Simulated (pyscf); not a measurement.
Thermochemistry of product channels of `[SiH3][SiH3]` + `[O]` [triplet] on the triplet surface, in eV, from CCSD(T)/def2-TZVPP + ΔMP2(QZVPP) energies (ideal gas, 1 atm, RRHO with modes under 100 cm⁻¹ raised to 100, one conformer, R ln 2 for rigid chiral ones). Structures and frequencies: ωB97X-D3(BJ)/def2-SVP in PySCF. MP2 and CC: frozen core, UHF for open shells. ΔMP2 is the change of the MP2 total energy from the triple- to the quadruple-zeta basis.

```json
[
 {"products": "`[OH][SiH2]` [doublet] + `[SiH3]` [doublet]", "ΔE": "-2.44", "ΔH(298 K)": "-2.40", "ΔG(900 K)": "-2.87", "ΔG(1200 K)": "-2.99"},
 {"products": "`[SiH2]=[SiH2]` + `[OH]` [doublet] + `[H]` [doublet]", "ΔE": "+2.45", "ΔH(298 K)": "+2.28", "ΔG(900 K)": "+0.99", "ΔG(1200 K)": "+0.55"},
 {"products": "`[O][SiH3]` [doublet] + `[SiH3]` [doublet]", "ΔE": "-1.21", "ΔH(298 K)": "-1.25", "ΔG(900 K)": "-1.64", "ΔG(1200 K)": "-1.74"}
]
```

These are energies of the channels, which say nothing of barriers. The CCSD(T) − MP2 part came from the unnamed code, without density fitting, on the same reference. Left out: orbital degeneracy and the spin-orbit lowering of OH, O. The orbital near-degeneracy of the XH₃O or XH₃S radical is left out.
